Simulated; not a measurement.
# 7Li NMR of paramagnetic LiCuPO4

How far does Cu shift the 7Li, 31P and 17O resonances of LiCuPO4 at 330 K?

Calculated with an electronic-structure code; DFT, r2SCAN, plane-wave PAW, default files (PAW set soft_2), collinear spin, scalar-relativistic.

## 1. The structure

The cell holds 28 atoms: 4 Cu, 4 P, 16 O and 4 Li. Its edges and angles: a = 5.774 Å, b = 6.116 Å, c = 9.234 Å, α = 76.4°, β = 79.4°, γ = 78.1°.

The cell is a computed entry of the Materials Project; it need not be the form that is stable at ambient conditions. The atoms were relaxed beforehand at this level of theory at fixed cell, with all moments parallel.

## 2. All moments parallel

The hyperfine field is read from the state with all Cu moments parallel, which stands for the saturated paramagnet.

The input, input.yaml:

```yaml
crystal:
  lattice:
    - [5.773734, 0.0, 0.0]
    - [1.261109, 5.984864, 0.0]
    - [1.70384, 1.860571, 8.882916]
  atoms:
    - { symbol: Cu, position: [0.7524472852, 0.0217782024, 0.2459080528], spin: 1.0 }
    - { symbol: Cu, position: [0.2659017468, 0.8417202267, 0.3714152049], spin: 1.0 }
    - { symbol: Cu, position: [0.7340982532, 0.1582797733, 0.6285847951], spin: 1.0 }
    - { symbol: Cu, position: [0.2475527148, 0.9782217976, 0.7540919472], spin: 1.0 }
    - { symbol: P, position: [0.1889011599, 0.1753803092, 0.0627732738] }
    - { symbol: P, position: [0.3385533165, 0.2965778429, 0.4377653089] }
    - { symbol: P, position: [0.6614466835, 0.7034221571, 0.5622346911] }
    - { symbol: P, position: [0.8110988401, 0.8246196908, 0.9372267262] }
    - { symbol: O, position: [0.3541064678, 0.3315333591, 0.0754788652] }
    - { symbol: O, position: [0.92134693, 0.2633084749, 0.1259784999] }
    - { symbol: O, position: [0.8094677784, 0.8203934407, 0.1055171879] }
    - { symbol: O, position: [0.2593213067, 0.9269680446, 0.1499315481] }
    - { symbol: O, position: [0.190693149, 0.141334807, 0.4009726401] }
    - { symbol: O, position: [0.612127597, 0.2403683302, 0.3795223629] }
    - { symbol: O, position: [0.2330824398, 0.5423204273, 0.3726266811] }
    - { symbol: O, position: [0.6735409807, 0.7422666015, 0.3878754286] }
    - { symbol: O, position: [0.3264590193, 0.2577333985, 0.6121245714] }
    - { symbol: O, position: [0.7669175602, 0.4576795727, 0.6273733189] }
    - { symbol: O, position: [0.387872403, 0.7596316698, 0.6204776371] }
    - { symbol: O, position: [0.809306851, 0.858665193, 0.5990273599] }
    - { symbol: O, position: [0.7406786933, 0.0730319554, 0.8500684519] }
    - { symbol: O, position: [0.1905322216, 0.1796065593, 0.8944828121] }
    - { symbol: O, position: [0.07865307, 0.7366915251, 0.8740215001] }
    - { symbol: O, position: [0.6458935322, 0.6684666409, 0.9245211348] }
    - { symbol: Li, position: [0.3163996301, 0.6603679764, 0.0455990957] }
    - { symbol: Li, position: [0.8139775167, 0.5061777505, 0.2563383852] }
    - { symbol: Li, position: [0.1860224833, 0.4938222495, 0.7436616148] }
    - { symbol: Li, position: [0.6836003699, 0.3396320236, 0.9544009043] }
magnetization:
  spin_polarized: true
kpoints:
  mp_grid: { grid: [4, 4, 3] }
scf:
  lower_state_search: "off"
  occupations: { method: fermi_dirac, width: 0.02 }
hamiltonian:
  xc: r2scan
output:
  efg:
    contact_densities: true
    quadrupole_moments_barn: { Cu: -0.22, O: -0.02558, Li: -0.0401 }
  forces: false
  write_density: true
  write_potential: true
  elf: true
  volumetric_format: npy
```

On the command line:

```sh
> dft run input.yaml --threads 4 --pin off --max-ram 16384MiB --backend cpu --events-out ev --progress --plain --runs-dir out
```

Numbers of over 12 decimals in the logs are rounded to 6 here.

Output:

```text
[a pick of lines, long numbers rounded; other set-up, energy and force rows are left out]
Functional definition: r2SCAN
Crystal: 28 atoms, lattice volume = 306.949 Å³
Basis set: ecut = 500 eV, 7795 PW (Γ), exchange–correlation on 180×180×288 points (64 copies of the dense FFT grid, shifted against one another)
Symmetry: 2 space group operations
Magnetic group: BNS 2.4 (UNI 4), of the structure as read, at distance tolerance 6.7e-5 Å
k-points: 26 of 48
Functional: x = r2scan, c = r2scan; τ floored in thin density (d = 2e-4 eV/Å³)
SCF iter   1: F=-39437.059513 eV  HF=-39503.494891 eV  |F-HF|=6.64e1  |Δ(HF+E_count)|=         —  Δρ=1.30e-1 (↑4.59e-2 ↓1.30e-1)  dr2=7.51e1  dr2_τ=6.08e-1  dr2_m=7.27e0  M=1.215 μB ∫|m|=1.303 μB  β_m=0.30  ethr=3.10e-3  ⟨swp⟩=6.5  Hψ=29993  notcnv=0  defer=359
preconditioner: auto → Kerker (q_TF=auto, 2.549 Å⁻¹)  [metal: Δε(μ)=0.002 eV  Ē_g=16.766 eV  σ=0.020 eV  W_gap=0.02  n_scr=84 (ndim 8)  ℏωp=27.1 eV  f_vac=0.003  D(μ)=23.68/eV (n_scr^D=274)]
SCF iter   2: F=-39485.661741 eV  HF=-39492.563949 eV  |F-HF|=6.90e0  |Δ(HF+E_count)|=    1.09e1  Δρ=3.97e-2 (↑3.33e-2 ↓3.97e-2)  dr2=1.44e1  dr2_τ=1.65e-1  dr2_m=6.93e-1  M=3.131 μB ∫|m|=3.218 μB  β_m=0.30  ethr=3.10e-3  ⟨swp⟩=3.2  Hψ=14023  notcnv=0  defer=1212  κ⁻¹=1.0e0(r=1)
SCF iter   3: F=-39489.853016 eV  HF=-39491.705778 eV  |F-HF|=1.85e0  |Δ(HF+E_count)|=   8.58e-1  Δρ=2.66e-2 (↑2.25e-2 ↓2.66e-2)  dr2=6.64e0  dr2_τ=5.82e-2  dr2_m=3.11e-1  M=3.843 μB ∫|m|=3.969 μB  β_m=0.30  ethr=3.10e-3  ⟨swp⟩=3.0  Hψ=12142  notcnv=0  defer=1208  κ⁻¹=4.1e-2(r=2)
SCF iter   4: F=-39492.971414 eV  HF=-39492.230090 eV  |F-HF|=7.41e-1  |Δ(HF+E_count)|=   5.24e-1  Δρ=1.99e-2 (↑1.08e-2 ↓1.99e-2)  dr2=1.12e0  dr2_τ=3.66e-2  dr2_m=2.82e-1  M=3.999 μB ∫|m|=4.191 μB  β_m=1.00  ethr=3.10e-3  ⟨swp⟩=3.0  Hψ=10514  notcnv=0  defer=1208  κ⁻¹=2.2e-3(r=3)
SCF iter   5: F=-39493.161426 eV  HF=-39492.826452 eV  |F-HF|=3.35e-1  |Δ(HF+E_count)|=   5.96e-1  Δρ=1.22e-2 (↑6.57e-3 ↓1.22e-2)  dr2=7.11e-1  dr2_τ=6.04e-3  dr2_m=3.15e-2  M=4.000 μB ∫|m|=4.342 μB  β_m=1.00  ethr=5.49e-4  ⟨swp⟩=3.1  Hψ=12900  notcnv=0  defer=1251  κ⁻¹=1.8e-3(r=4)
SCF iter   6: F=-39493.225103 eV  HF=-39493.061225 eV  |F-HF|=1.64e-1  |Δ(HF+E_count)|=   2.35e-1  Δρ=5.61e-3 (↑3.61e-3 ↓5.61e-3)  dr2=2.63e-1  dr2_τ=2.05e-3  dr2_m=4.49e-3  M=4.000 μB ∫|m|=4.368 μB  β_m=1.00  ethr=3.48e-4  ⟨swp⟩=3.0  Hψ=8906  notcnv=0  defer=1251  κ⁻¹=8.2e-4(r=5)
SCF iter   7: F=-39493.270591 eV  HF=-39493.138808 eV  |F-HF|=1.32e-1  |Δ(HF+E_count)|=   7.76e-2  Δρ=2.73e-3 (↑2.55e-3 ↓2.73e-3)  dr2=1.11e-1  dr2_τ=6.42e-4  dr2_m=8.78e-5  M=4.000 μB ∫|m|=4.369 μB  β_m=1.20  ethr=1.29e-4  ⟨swp⟩=2.7  Hψ=6908  notcnv=0  defer=1251
SCF iter   8: F=-39493.295041 eV  HF=-39493.223223 eV  |F-HF|=7.18e-2  |Δ(HF+E_count)|=   8.44e-2  Δρ=1.83e-3 (↑1.83e-3 ↓1.80e-3)  dr2=6.56e-2  dr2_τ=3.39e-4  dr2_m=2.61e-5  M=4.000 μB ∫|m|=4.372 μB  β_m=1.20  ethr=5.47e-5  ⟨swp⟩=2.1  Hψ=8117  notcnv=0  defer=1253  κ⁻¹=1.0e0(r=1)
preconditioner: auto → Resta (q_TF=auto, 2.549 Å⁻¹)  ε∞=4.0  [insulator: Δε(μ)=1.020 eV  Ē_g=15.629 eV  σ=0.020 eV  W_gap=1.00  n_scr=84 (ndim 8)  ℏωp=27.1 eV  f_vac=0.084  D(μ)=0.00/eV (n_scr^D=0)  ε∞_Penn≈4.0]
SCF iter   9: F=-39493.323123 eV  HF=-39493.323008 eV  |F-HF|=1.15e-4  |Δ(HF+E_count)|=   9.98e-2  Δρ=9.92e-4 (↑9.92e-4 ↓9.04e-4)  dr2=1.76e-2  dr2_τ=5.95e-5  dr2_m=7.71e-5  M=4.000 μB ∫|m|=4.379 μB  β_m=1.20  ethr=3.21e-5  ⟨swp⟩=2.8  Hψ=12429  notcnv=0  defer=1288  κ⁻¹=1.8e-2(r=2)
SCF iter  10: F=-39493.327575 eV  HF=-39493.328321 eV  |F-HF|=7.47e-4  |Δ(HF+E_count)|=   5.31e-3  Δρ=1.06e-3 (↑5.22e-4 ↓1.06e-3)  dr2=5.87e-3  dr2_τ=3.26e-5  dr2_m=3.93e-4  M=4.000 μB ∫|m|=4.381 μB  β_m=1.20  ethr=8.63e-6  ⟨swp⟩=2.5  Hψ=10908  notcnv=0  defer=1333  κ⁻¹=1.3e-2(r=3)
SCF iter  11: F=-39493.328239 eV  HF=-39493.328597 eV  |F-HF|=3.58e-4  |Δ(HF+E_count)|=   2.76e-4  Δρ=4.46e-4 (↑2.95e-4 ↓4.46e-4)  dr2=1.60e-3  dr2_τ=8.23e-6  dr2_m=4.07e-5  M=4.000 μB ∫|m|=4.381 μB  β_m=1.20  ethr=2.88e-6  ⟨swp⟩=2.9  Hψ=10904  notcnv=0  defer=1333  κ⁻¹=2.2e-3(r=4)
SCF iter  12: F=-39493.328770 eV  HF=-39493.328676 eV  |F-HF|=9.42e-5  |Δ(HF+E_count)|=   7.90e-5  Δρ=1.77e-4 (↑1.68e-4 ↓1.77e-4)  dr2=3.17e-4  dr2_τ=3.05e-6  dr2_m=1.73e-6  M=4.000 μB ∫|m|=4.381 μB  β_m=1.20  ethr=7.83e-7  ⟨swp⟩=2.0  Hψ=11175  notcnv=0  defer=1333  κ⁻¹=2.1e-3(r=5)
SCF iter  13: F=-39493.328850 eV  HF=-39493.328792 eV  |F-HF|=5.76e-5  |Δ(HF+E_count)|=   1.16e-4  Δρ=1.57e-4 (↑1.02e-4 ↓1.57e-4)  dr2=1.05e-4  dr2_τ=7.37e-7  dr2_m=5.00e-6  M=4.000 μB ∫|m|=4.382 μB  β_m=1.20  ethr=1.56e-7  ⟨swp⟩=2.0  Hψ=9668  notcnv=0  defer=1333  κ⁻¹=2.9e-4(r=6)
SCF iter  14: F=-39493.328871 eV  HF=-39493.328836 eV  |F-HF|=3.50e-5  |Δ(HF+E_count)|=   4.44e-5  Δρ=5.02e-5 (↑4.46e-5 ↓5.02e-5)  dr2=1.26e-5  dr2_τ=1.56e-7  dr2_m=1.91e-7  M=4.000 μB ∫|m|=4.381 μB  β_m=1.20  ethr=5.17e-8  ⟨swp⟩=2.0  Hψ=10964  notcnv=0  defer=1333  κ⁻¹=1.2e-4(r=7)
SCF iter  15: F=-39493.328888 eV  HF=-39493.328874 eV  |F-HF|=1.47e-5  |Δ(HF+E_count)|=   3.73e-5  Δρ=3.86e-5 (↑3.10e-5 ↓3.86e-5)  dr2=6.89e-6  dr2_τ=6.25e-8  dr2_m=7.80e-8  M=4.000 μB ∫|m|=4.382 μB  β_m=1.20  ethr=6.19e-9  ⟨swp⟩=2.5  Hψ=11185  notcnv=0  defer=1333  κ⁻¹=1.8e-5(r=8)
[...]
atom  10  O  V_zz =    +8.851930   η = 0.7112   by run symmetry: allowed   C_q = -5.4751 MHz
            electrostatic potential = -620.819858 V   contact ρ = 2151.056728 e/Å³   contact ρ_s (e/Å³): all electrons +0.471462, valence +0.614446
  atom  11  O  V_zz =   +10.122304   η = 0.6603   by run symmetry: allowed   C_q = -6.2609 MHz
            electrostatic potential = -621.100436 V   contact ρ = 2150.678607 e/Å³   contact ρ_s (e/Å³): all electrons +0.643206, valence +0.770184
  atom  12  O  V_zz =    +9.441677   η = 0.7340   by run symmetry: allowed   C_q = -5.8399 MHz
            electrostatic potential = -621.002902 V   contact ρ = 2151.280375 e/Å³   contact ρ_s (e/Å³): all electrons +0.562484, valence +0.718796
  atom  13  O  V_zz =    +9.931263   η = 0.6648   by run symmetry: allowed   C_q = -6.1427 MHz
            electrostatic potential = -620.742886 V   contact ρ = 2151.033459 e/Å³   contact ρ_s (e/Å³): all electrons +0.440050, valence +0.565683
  atom  14  O  V_zz =    +8.457377   η = 0.7174   by run symmetry: allowed   C_q = -5.2311 MHz
            electrostatic potential = -620.438936 V   contact ρ = 2151.492894 e/Å³   contact ρ_s (e/Å³): all electrons +0.734714, valence +0.889002
  atom  15  O  V_zz =   +10.251611   η = 0.3414   by run symmetry: allowed   C_q = -6.3408 MHz
            electrostatic potential = -620.759766 V   contact ρ = 2150.715399 e/Å³   contact ρ_s (e/Å³): all electrons +0.460777, valence +0.575213
  atom  16  O  V_zz =    +8.482484   η = 0.3635   by run symmetry: allowed   C_q = -5.2466 MHz
            electrostatic potential = -620.559179 V   contact ρ = 2151.342383 e/Å³   contact ρ_s (e/Å³): all electrons +0.482598, valence +0.600553
  atom  17  O  V_zz =    +8.482484   η = 0.3635   by run symmetry: allowed   C_q = -5.2466 MHz
            electrostatic potential = -620.559179 V   contact ρ = 2151.342383 e/Å³   contact ρ_s (e/Å³): all electrons +0.482598, valence +0.600553
  atom  18  O  V_zz =   +10.251611   η = 0.3414   by run symmetry: allowed   C_q = -6.3408 MHz
            electrostatic potential = -620.759766 V   contact ρ = 2150.715399 e/Å³   contact ρ_s (e/Å³): all electrons +0.460777, valence +0.575213
  atom  19  O  V_zz =    +8.457377   η = 0.7174   by run symmetry: allowed   C_q = -5.2311 MHz
            electrostatic potential = -620.438936 V   contact ρ = 2151.492894 e/Å³   contact ρ_s (e/Å³): all electrons +0.734714, valence +0.889002
  atom  20  O  V_zz =    +9.931263   η = 0.6648   by run symmetry: allowed   C_q = -6.1427 MHz
            electrostatic potential = -620.742886 V   contact ρ = 2151.033459 e/Å³   contact ρ_s (e/Å³): all electrons +0.440050, valence +0.565683
  atom  21  O  V_zz =    +9.441677   η = 0.7340   by run symmetry: allowed   C_q = -5.8399 MHz
            electrostatic potential = -621.002902 V   contact ρ = 2151.280375 e/Å³   contact ρ_s (e/Å³): all electrons +0.562484, valence +0.718796
  atom  22  O  V_zz =   +10.122304   η = 0.6603   by run symmetry: allowed   C_q = -6.2609 MHz
            electrostatic potential = -621.100436 V   contact ρ = 2150.678607 e/Å³   contact ρ_s (e/Å³): all electrons +0.643206, valence +0.770184
  atom  23  O  V_zz =    +8.851930   η = 0.7112   by run symmetry: allowed   C_q = -5.4751 MHz
            electrostatic potential = -620.819858 V   contact ρ = 2151.056728 e/Å³   contact ρ_s (e/Å³): all electrons +0.471462, valence +0.614446
  atom  24  O  V_zz =    +8.581202   η = 0.2200   by run symmetry: allowed   C_q = -5.3077 MHz
            electrostatic potential = -621.660506 V   contact ρ = 2151.081485 e/Å³   contact ρ_s (e/Å³): all electrons +0.021592, valence +0.067144
  atom  25  Li V_zz =    -0.181877   η = 0.7462   by run symmetry: allowed   C_q = +0.1764 MHz
            electrostatic potential = -169.963675 V   contact ρ = 94.023620 e/Å³   contact ρ_s (e/Å³): all electrons +0.000237, valence +0.000195
  atom  26  Li V_zz =    +0.241061   η = 0.6780   by run symmetry: allowed   C_q = -0.2337 MHz
            electrostatic potential = -169.268656 V   contact ρ = 93.937283 e/Å³   contact ρ_s (e/Å³): all electrons -0.004683, valence -0.004524
  atom  27  Li V_zz =    +0.241061   η = 0.6780   by run symmetry: allowed   C_q = -0.2337 MHz
            electrostatic potential = -169.268656 V   contact ρ = 93.937283 e/Å³   contact ρ_s (e/Å³): all electrons -0.004683, valence -0.004524
  atom  28  Li V_zz =    -0.181877   η = 0.7462   by run symmetry: allowed   C_q = +0.1764 MHz
            electrostatic potential = -169.963675 V   contact ρ = 94.023620 e/Å³   contact ρ_s (e/Å³): all electrons +0.000237, valence +0.000195
--- Band table (eV; the first three rows and the last of 52) ---
  k-point 0 ↑: bands = ["-111.3630", "-111.3630", "-111.3546", "-111.3546", "-67.9091", "-67.9091", "-67.6074", "-67.6074", "-67.5651", "-67.5651", "-67.2820", "-67.2820", "-66.2989", "-66.2989", "-66.2577", "-66.2577", "-39.6947", "-39.6947", "-39.0853", "-39.0728", "-17.0553", "-16.7490", "-16.4517", "-16.1901", "-14.6293", "-14.5666", "-14.5611", "-14.3956", "-14.3070", "-14.2959", "-14.0814", "-14.0232", "-14.000 [...]
  k-point 1 ↑: bands = ["-111.3630", "-111.3630", "-111.3546", "-111.3546", "-67.9091", "-67.9091", "-67.6074", "-67.6074", "-67.5651", "-67.5651", "-67.2820", "-67.2820", "-66.2989", "-66.2989", "-66.2577", "-66.2577", "-39.6947", "-39.6947", "-39.0853", "-39.0728", "-17.0475", "-16.7487", "-16.4647", "-16.1968", "-14.6130", "-14.5576", "-14.5396", "-14.3856", "-14.3094", "-14.2900", "-14.1130", "-14.0225", "-14.002 [...]
  k-point 2 ↑: bands = ["-111.3630", "-111.3630", "-111.3546", "-111.3546", "-67.9091", "-67.9091", "-67.6074", "-67.6074", "-67.5651", "-67.5651", "-67.2820", "-67.2820", "-66.2989", "-66.2989", "-66.2577", "-66.2577", "-39.6947", "-39.6947", "-39.0853", "-39.0728", "-17.0020", "-16.7792", "-16.4315", "-16.2239", "-14.6259", "-14.5596", "-14.5294", "-14.4002", "-14.3726", "-14.3255", "-14.0770", "-14.0106", "-14.007 [...]
  k-point 25 ↓: bands = ["-110.0453", "-110.0453", "-110.0424", "-110.0424", "-65.9500", "-65.9500", "-65.9212", "-65.9212", "-65.9159", "-65.9159", "-65.8988", "-65.8988", "-65.8737", "-65.8737", "-65.8176", "-65.8175", "-39.6951", "-39.6951", "-39.0853", "-39.0727", "-16.7831", "-16.6858", "-16.2350", "-16.2116", "-14.4782", "-14.4465", "-14.3551", "-14.2395", "-14.2345", "-14.2268", "-13.8859", "-13.8356", "-13.82 [...]
[key lines of the parts left out:]
SCF converged after 19 iterations
Magnetization: 4.0000 μB (104.0000 up, 100.0000 down)
Free energy (F): -39493.328891 eV
Fermi energy:    5.687885 eV
```

Wall time 2.2 min (4 threads of Arm Neoverse V2, shared host); peak memory 3.2 GiB; 8.6 min of CPU time.

The cell holds 4.00 μB on 4 Cu, so S = 0.50. The contact field is B = (2μ₀/3) μB ρ_s, 7.769 T for 1 e/Å³, and A_iso = γB/(2πS) sums over all ions. The valence part leaves out the polarisation of the shells that the files keep in the core (H has none; for Li and Na most or all inner electrons count as valence):

| site | atom | atoms in cell | links to Cu | field (T) | valence part (T) | A_iso (MHz) |
| --- | --- | --- | --- | --- | --- | --- |
| Li(1) | 25 | 2 | 2 Cu through links of 91° (1) and 115° (1) | 0.00184 | 0.00151 | 0.0609 |
| Li(2) | 26 | 2 | 4 Cu through links of 96 to 102° (5) and 107° (1) | -0.0364 | -0.0352 | -1.20 |
| P(1) | 5 | 2 | 3 Cu through links of 114° (1), 124° (1) and 141° (1) | 0.222 | 0.208 | 7.66 |
| P(2) | 6 | 2 | 5 Cu through links of 95 to 99° (2), 124 to 132° (3) and 140° (1) | 0.872 | 0.827 | 30.1 |
| O(1) | 9 | 2 | nearest Cu at 3.08 Å | 0.168 | 0.522 | -1.94 |
| O(2) | 10 | 2 | bonded to 1 Cu at 1.95 Å | 3.66 | 4.77 | -42.3 |
| O(3) | 11 | 2 | bonded to 1 Cu at 1.93 Å | 5.00 | 5.98 | -57.7 |
| O(4) | 12 | 2 | bonded to 1 Cu at 1.99 Å | 4.37 | 5.58 | -50.5 |
| O(5) | 13 | 2 | bonded to 1 Cu at 1.87 Å | 3.42 | 4.39 | -39.5 |
| O(6) | 14 | 2 | bonded to 2 Cu at 1.98 to 2.44 Å | 5.71 | 6.91 | -65.9 |
| O(7) | 15 | 2 | bonded to 1 Cu at 1.88 Å | 3.58 | 4.47 | -41.3 |
| O(8) | 16 | 2 | bonded to 2 Cu at 1.97 to 2.33 Å | 3.75 | 4.67 | -43.3 |

Spin density in the ac plane at fractional y = 0.158, with atoms of Cu and P and O within 0.2 Å of it.

Values in e/Å³, 24 rows by 16 columns, each cell a mean:
```
0.0 0.0 0.0 0.0 0.0 0.0 0.0 0.0 0.0 0.0 0.0 0.0 0.0 0.0 0.0 0.0
0.0 0.0 0.0 0.1 0.0 0.0 0.0 0.0 0.0 0.0 0.0 0.0 0.0 0.0 0.0 0.0
0.0 0.0 0.1 0.2 0.0 0.0 0.0 0.0 0.0 0.0 0.0 0.0 0.0 0.0 0.0 0.0
0.0 0.0 0.0 0.1 0.0 0.0 0.0 0.0 0.0 0.0 0.0 0.0 0.0 0.0 0.0 0.0
0.0 0.0 0.0 0.0 0.0 0.0 0.0 0.0 0.0 0.0 0.0 0.0 0.0 0.0 0.0 0.0
0.0 0.0 0.0 0.0 0.0 0.0 0.0 0.0 0.0 0.0 0.0 0.0 0.0 0.0 0.0 0.0
0.0 0.0 0.0 0.0 0.0 0.0 0.0 0.0 0.0 0.0 0.0 0.1 0.1 0.0 0.0 0.0
0.0 0.0 0.0 0.0 0.0 0.0 0.0 0.0 0.0 0.0 0.0 0.6 0.5 0.1 0.0 0.0
0.0 0.0 0.0 0.0 0.0 0.0 0.0 0.0 0.0 0.0 0.0 1.6 1.6 0.1 0.0 0.0
0.0 0.0 0.0 0.0 0.0 0.0 0.0 0.0 0.0 0.0 0.1 0.9 0.9 0.1 0.0 0.0
0.0 0.0 0.0 0.0 0.0 0.0 0.0 0.0 0.0 0.0 0.0 0.2 0.2 0.1 0.0 0.0
0.0 0.0 0.0 0.0 0.0 0.0 0.0 0.0 0.0 0.0 0.0 0.0 0.0 0.0 0.0 0.0
0.0 0.0 0.0 0.0 0.0 0.0 0.0 0.0 0.0 0.0 0.0 0.0 0.0 0.0 0.0 0.0
0.0 0.0 0.1 0.1 0.0 0.0 0.0 0.0 0.0 0.0 0.0 0.0 0.0 0.0 0.0 0.0
0.0 0.0 0.0 0.1 0.0 0.0 0.0 0.0 0.0 0.0 0.1 0.0 0.0 0.0 0.0 0.0
0.0 0.0 0.0 0.0 0.0 0.0 0.0 0.0 0.0 0.0 0.0 0.0 0.0 0.0 0.0 0.0
0.0 0.0 0.0 0.0 0.0 0.0 0.0 0.0 0.0 0.0 0.0 0.0 0.0 0.0 0.0 0.0
0.0 0.0 0.0 0.0 0.0 0.0 0.0 0.0 0.0 0.0 0.0 0.0 0.0 0.0 0.0 0.0
0.0 0.0 0.0 0.0 0.0 0.0 0.0 0.0 0.0 0.0 0.0 0.0 0.0 0.0 0.0 0.0
0.0 0.0 0.0 0.0 0.0 0.0 0.0 0.0 0.0 0.0 0.0 0.0 0.0 0.0 0.0 0.0
0.0 0.0 0.0 0.0 0.0 0.0 0.0 0.0 0.0 0.0 0.0 0.0 0.0 0.0 0.0 0.0
0.0 0.0 0.0 0.0 0.0 0.0 0.0 0.0 0.0 0.0 0.0 0.0 0.0 0.0 0.0 0.0
0.0 0.0 0.0 0.0 0.0 0.0 0.0 0.0 0.0 0.0 0.0 0.0 0.0 0.0 0.0 0.0
0.0 0.0 0.0 0.0 0.0 0.0 0.0 0.0 0.0 0.0 0.0 0.0 0.0 0.0 0.0 0.0
```
Columns run along a (5.8 Å), rows up along c (9.2 Å). Atoms in or near the plane, at fractional coordinates: Cu at (0.73, 0.63), P at (0.19, 0.06), O at (0.19, 0.40), O at (0.19, 0.89).

(Part 1 of 2 ends here.)

[Logs are printed without paths, hosts, clocks, repeated set-up lines and the standing remarks that a program may print on its own settings, such as how far it seeks lower states.]

[Hosts, paths, dates, database ids (printed as entryN), source tags and the programs' standing remarks are cut or masked in the printed files.]
